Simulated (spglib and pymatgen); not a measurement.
Simulated powder pattern, Co Kα, λ = 1.79026 Å (kinematic, ideal powder, no thermal factors, no anomalous dispersion; the 14 strongest lines at most, above 1 %, up to 2θ = 90°):

```json
[
 {"2θ (°)": "21.46", "I/Imax (%)": "1.0"},
 {"2θ (°)": "22.84", "I/Imax (%)": "1.5"},
 {"2θ (°)": "31.54", "I/Imax (%)": "1.5"},
 {"2θ (°)": "39.29", "I/Imax (%)": "100"},
 {"2θ (°)": "43.71", "I/Imax (%)": "19"},
 {"2θ (°)": "46.65", "I/Imax (%)": "31"},
 {"2θ (°)": "65.84", "I/Imax (%)": "23"},
 {"2θ (°)": "68.11", "I/Imax (%)": "10"},
 {"2θ (°)": "77.32", "I/Imax (%)": "14"},
 {"2θ (°)": "81.56", "I/Imax (%)": "25"},
 {"2θ (°)": "84.51", "I/Imax (%)": "12"}
]
```

Question: To which candidate does the pattern belong?
A) InSn2Te3, P-3m1 (No. 164), a = b = 4.4597 Å, c = 11.0015 Å, α = β = 90.00°, γ = 120.00°
B) In3Sn3Au4, Cm (No. 8), a = 8.2788 Å, b = 4.8016 Å, c = 12.7207 Å, α = γ = 90.00°, β = 90.44°
C) ErIn2Sn, P4/mmm (No. 123), a = b = 4.5212 Å, c = 4.8089 Å, α = β = γ = 90.00°
D) Er7Co6Sn23, P-3m1 (No. 164), a = b = 9.6305 Å, c = 9.8091 Å, α = β = 90.00°, γ = 120.00°

Answer: C, ErIn2Sn, P4/mmm (No. 123), a = b = 4.5212 Å, c = 4.8089 Å, α = β = γ = 90.00°

Other candidates: InSn2Te3, DFT-relaxed, Materials Project mp-1223682; In3Sn3Au4, DFT-relaxed, Materials Project mp-1224151; Er7Co6Sn23, DFT-relaxed, Materials Project mp-1213283.

Coordinates from mp-1225483 of the Materials Project (computed, not measured). (spglib and pymatgen; tolerance 0.01 Å.)
